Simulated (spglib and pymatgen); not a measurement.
The cell below is in an arbitrary setting: basis, origin, orientation and order of atoms are not standard.

```
CELL_PARAMETERS angstrom
      0.64474     0.00000   -10.21622
      6.46061     6.69231    10.21622
      7.75009     0.00000   -10.21622
ATOMIC_POSITIONS crystal
  F  0.87149 0.45180 0.73586
  F  0.99489 0.95180 0.89866
  F  0.52309 0.21280 0.13056
  F  0.38729 0.71280 0.98196
  O  0.39579 0.56860 0.75996
  O  0.42179 0.40420 0.56666
  O  0.92289 0.68510 0.13446
  O  0.16569 0.91710 0.56706
  O  0.50759 0.79070 0.64376
  O  0.56189 0.41710 0.13686
  O  0.97319 0.26600 0.30536
  O  0.71439 0.29070 0.31296
  O  0.22539 0.76200 0.31286
  O  0.91719 0.89200 0.20986
  O  0.70999 0.39200 0.54426
  O  0.87669 0.18510 0.03346
  O  0.14999 0.76600 0.70076
  O  0.99159 0.09880 0.11426
  O  0.88179 0.26200 0.70126
  O  0.52739 0.48650 0.83276
  O  0.25419 0.90420 0.16306
  O  0.46279 0.59880 0.22626
  O  0.47779 0.98650 0.73236
  O  0.93779 0.06860 0.64096
  Pr 0.46929 0.61390 0.03246
  Pr 0.35999 0.74390 0.39796
  Pr 0.04549 0.11390 0.27786
  Pr 0.92849 0.05350 0.83506
  Pr 0.71569 0.42440 0.22236
  Pr 0.04109 0.92440 0.46696
  Pr 0.67479 0.24390 0.65236
  Pr 0.34469 0.55350 0.59606
  Sb 0.97379 0.68770 0.94096
  Sb 0.83619 0.18770 0.22176
  Sb 0.56319 0.48450 0.64736
  Sb 0.43399 0.98450 0.92176
```

Find the space group, the conventional cell and the occupied Wyckoff positions.

Monoclinic, point group 2, Pearson symbol mP36; the primitive cell holds 36 atoms. Sites, in one of the equivalent choices of origin:

Space group P2₁ (No. 4); a = 7.1053 Å, b = 6.6923 Å, c = 10.2365 Å, α = γ = 90.00°, β = 93.61°

```json
[
 {"atom": "Pr", "site": "2a", "symmetry": "1", "x": "0.6277", "y": "0.2495", "z": "0.5350"},
 {"atom": "Pr", "site": "2a", "symmetry": "1", "x": "0.1228", "y": "0.5690", "z": "0.0346"},
 {"atom": "Pr", "site": "2a", "symmetry": "1", "x": "0.1305", "y": "0.3786", "z": "0.6614"},
 {"atom": "Pr", "site": "2a", "symmetry": "1", "x": "0.6273", "y": "0.4390", "z": "0.1608"},
 {"atom": "Sb", "site": "2a", "symmetry": "1", "x": "0.1128", "y": "0.3096", "z": "0.3226"},
 {"atom": "Sb", "site": "2a", "symmetry": "1", "x": "0.3904", "y": "0.0128", "z": "0.1784"},
 {"atom": "O", "site": "2a", "symmetry": "1", "x": "0.3002", "y": "0.3116", "z": "0.1750"},
 {"atom": "O", "site": "2a", "symmetry": "1", "x": "0.0482", "y": "0.7293", "z": "0.5356"},
 {"atom": "O", "site": "2a", "symmetry": "1", "x": "0.0558", "y": "0.5871", "z": "0.2724"},
 {"atom": "O", "site": "2a", "symmetry": "1", "x": "0.1995", "y": "0.0102", "z": "0.3236"},
 {"atom": "O", "site": "2a", "symmetry": "1", "x": "0.5523", "y": "0.0911", "z": "0.0361"},
 {"atom": "O", "site": "2a", "symmetry": "1", "x": "0.3095", "y": "0.3937", "z": "0.4615"},
 {"atom": "O", "site": "2a", "symmetry": "1", "x": "0.5846", "y": "0.1158", "z": "0.3120"},
 {"atom": "O", "site": "2a", "symmetry": "1", "x": "0.9172", "y": "0.2171", "z": "0.1864"},
 {"atom": "O", "site": "2a", "symmetry": "1", "x": "0.4651", "y": "0.7422", "z": "0.2330"},
 {"atom": "O", "site": "2a", "symmetry": "1", "x": "0.1940", "y": "0.9239", "z": "0.0416"},
 {"atom": "F", "site": "2a", "symmetry": "1", "x": "0.3243", "y": "0.0379", "z": "0.6078"},
 {"atom": "F", "site": "2a", "symmetry": "1", "x": "0.1686", "y": "0.2769", "z": "0.8931"}
]
```

Structure: Materials Project mp-554138, relaxed with DFT. Analysis: spglib and pymatgen, 0.01 Å.
